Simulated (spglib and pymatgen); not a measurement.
Space group P6₃/mmc (No. 194); a = 5.8322 Å, b = 5.8322 Å, c = 14.2734 Å, α = 90.00°, β = 90.00°, γ = 120.00°

| atom | site | symmetry | x | y | z |
|---|---|---|---|---|---|
| Rb | 4f | 3m. | 0.3333 | 0.6667 | 0.0926 |
| Rb | 2b | -6m2 | 0.0000 | 0.0000 | 0.2500 |
| Ni | 4f | 3m. | 0.6667 | 0.3333 | 0.1556 |
| Ni | 2a | -3m. | 0.0000 | 0.0000 | 0.0000 |
| F | 12k | .m. | 0.3308 | 0.1654 | 0.0801 |
| F | 6h | mm2 | 0.5174 | 0.0348 | 0.2500 |

All F atoms are moved by 0.15 Å along [111], the rest is kept.

Problem. Which space group has the crystal after this change?

Solution. Monoclinic, point group m (order 2, from 24), Pearson symbol mS60. (No energy is implied.) Sites in one of the equivalent settings:

Space group Cc (No. 9); a = 5.8322 Å, b = 10.1016 Å, c = 14.2734 Å, α = β = γ = 90.00°

```tsv
atom	site	symmetry	x	y	z
Rb	4a	1	0.0000	0.6667	0.4074
Rb	4a	1	0.0000	0.6667	0.0926
Rb	4a	1	0.0000	0.0000	0.2500
Ni	4a	1	0.0000	0.3333	0.1556
Ni	4a	1	0.0000	0.3333	0.3444
Ni	4a	1	0.0000	0.0000	0.0000
F	4a	1	0.2579	0.0827	0.9297
F	4a	1	0.2616	0.4173	0.0898
F	4a	1	0.0097	0.1654	0.4297
F	4a	1	0.0097	0.1654	0.0898
F	4a	1	0.2616	0.4173	0.4297
F	4a	1	0.2579	0.0827	0.5898
F	4a	1	0.2858	0.2413	0.7597
F	4a	1	0.2336	0.2587	0.2597
F	4a	1	0.0097	0.4826	0.2597
```

The structure is the DFT-relaxed one (GGA, GGA+U or r2SCAN) of Materials Project entry mp-556488. Analysis: spglib and pymatgen, 0.01 Å.
